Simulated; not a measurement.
**MgSe structure problem**

Space group P-6m2 (No. 187); a = b = 3.7205 Å, c = 3.4234 Å, α = β = 90.00°, γ = 120.00°

| atom | site | symmetry | x | y | z |
|---|---|---|---|---|---|
| Mg | 1a | -6m2 | 0.0000 | 0.0000 | 0.0000 |
| Se | 1f | -6m2 | 0.6667 | 0.3333 | 0.5000 |

Question: With the formal charges Mg +2, Se -2, give the electrostatic site potentials and the Ewald energy per formula unit.

Answer: Ewald energy -36.12 eV per MgSe (-3485 kJ/mol). Potentials: Mg (1a) -18.06 V, Se (1f) 18.06 V (zero of potential: the cell average). This is the point-charge term alone, without repulsion, polarisation or covalency.

The structure was relaxed: LDA, not spin-polarised, no dispersion term. These elements were put into this structure type; it need not be a real phase. By spglib and pymatgen, symprec 0.01 Å.
